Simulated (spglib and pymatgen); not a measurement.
CeCo₄B: a form to analyse

```
CeCo4B
1.0
    4.99571     0.00000     0.00000
   -2.49786     4.32641     0.00000
    0.00000     0.00000     6.90197
Ce Co B
2 8 2
Cartesian
  0.00000   0.00000   3.45099
  0.00000   0.00000   0.00000
  2.49786   1.44214   0.00000
  0.00000   2.88427   0.00000
 -1.24893   2.16321   2.00012
 -1.24893   2.16321   4.90185
  2.49786   0.00000   2.00012
  2.49786   0.00000   4.90185
  1.24893   2.16321   2.00012
  1.24893   2.16321   4.90185
  0.00000   2.88427   3.45099
  2.49786   1.44214   3.45099
```

### Question
Reduce this cell to its standard setting and name the space group.

### Answer
Hexagonal, point group 6/mmm, Pearson symbol hP12; the primitive cell holds 12 atoms. Sites, in one of the equivalent choices of origin:

Space group P6/mmm (No. 191); a = 4.996 Å, b = 4.996 Å, c = 6.902 Å, α = 90.00°, β = 90.00°, γ = 120.00°

| atom | site | symmetry | x | y | z |
|---|---|---|---|---|---|
| Ce | 1b | 6/mmm | 0.0000 | 0.0000 | 0.5000 |
| Ce | 1a | 6/mmm | 0.0000 | 0.0000 | 0.0000 |
| Co | 2c | -6m2 | 0.3333 | 0.6667 | 0.0000 |
| Co | 6i | 2mm | 0.5000 | 0.5000 | 0.2898 |
| B | 2d | -6m2 | 0.3333 | 0.6667 | 0.5000 |

The structure is the DFT-relaxed one (GGA, GGA+U or r2SCAN) of Materials Project entry mp-21878. Worked out with spglib and pymatgen to 0.01 Å.
